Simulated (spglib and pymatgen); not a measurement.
Simulated powder pattern, Co Kα, λ = 1.79026 Å (kinematic, ideal powder, no thermal factors, no anomalous dispersion; the 14 strongest lines at most, above 1 %, up to 2θ = 90°):

| 2θ (°) | I/Imax (%) |
|---|---|
| 32.04 | 15 |
| 34.11 | 10 |
| 37.17 | 14 |
| 43.41 | 100 |
| 47.50 | 75 |
| 49.87 | 49 |
| 57.12 | 13 |
| 58.45 | 6.1 |
| 59.00 | 21 |
| 70.14 | 14 |
| 71.82 | 4.4 |
| 77.38 | 27 |
| 80.82 | 23 |
| 86.67 | 8.3 |

### Question
Which structure gives this pattern?
A. Nb2Co3Si, P6₃/mmc (No. 194), a = b = 4.8319 Å, c = 7.5130 Å, α = β = 90.00°, γ = 120.00°
B. Nb4CoSi, P4/mcc (No. 124), a = b = 6.2285 Å, c = 5.0232 Å, α = β = γ = 90.00°
C. MnNbSi, P-62m (No. 189), a = b = 6.4862 Å, c = 3.6359 Å, α = β = 90.00°, γ = 120.00°
D. NbSiAs, P4/nmm, origin choice 1 (No. 129), a = b = 3.5091 Å, c = 7.9466 Å, α = β = γ = 90.00°

### Answer
C, MnNbSi, P-62m (No. 189), a = b = 6.4862 Å, c = 3.6359 Å, α = β = 90.00°, γ = 120.00°

Other candidates: Nb2Co3Si, DFT-relaxed, Materials Project mp-10366; Nb4CoSi, DFT-relaxed, Materials Project mp-10003; NbSiAs, DFT-relaxed, Materials Project mp-21907.

Coordinates from mp-7829 of the Materials Project (computed, not measured). (spglib and pymatgen; tolerance 0.01 Å.)
